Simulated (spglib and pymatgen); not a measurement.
Space group C2/m (No. 12); a = 9.9247 Å, b = 3.2074 Å, c = 7.4142 Å, α = γ = 90.00°, β = 90.22°

| atom | site | symmetry | x | y | z |
|---|---|---|---|---|---|
| Ca | 4i | m | 0.2505 | 0.0000 | 0.2539 |
| Ir | 2c | 2/m | 0.5000 | 0.5000 | 0.5000 |
| Pt | 2a | 2/m | 0.0000 | 0.0000 | 0.0000 |
| O | 4i | m | 0.1294 | 0.5000 | 0.0448 |
| O | 4i | m | 0.3755 | 0.0000 | 0.5503 |
| O | 4i | m | 0.0814 | 0.0000 | 0.7468 |

Task: What layers does a cut along (001) meet, and what is the surface unit cell?

Result: Surface mesh 3.207 Å × 5.215 Å, angle 107.9°, area 15.92 Å². The stacking repeats (up to a lateral shift) every 7.414 Å. Layers (atoms within 0.1 Å grouped), per mesh:

| layer | height (Å) | atoms | formal charge | gap to next (Å) |
|---|---|---|---|---|
| 1 | 0.00 | O | -2 | 0.33 |
| 2 | 0.33 | Pt | +4 | 0.33 |
| 3 | 0.66 | O | -2 | 1.55 |
| 4 | 2.21 | O Ca | 0 | 1.45 |
| 5 | 3.67 | O | -2 | 0.37 |
| 6 | 4.04 | Ir | +4 | 0.37 |
| 7 | 4.41 | O | -2 | 1.45 |
| 8 | 5.87 | Ca O | 0 | 1.55 |

With formal charges Ca +2, Ir +4, Pt +4, O -2: the layers are charged, but a repeat unit that starts at layer 1 has no dipole, Tasker type II (non-polar for that cut).

Structure: Materials Project mp-1227402, relaxed with DFT. Analysis: spglib and pymatgen, 0.01 Å.
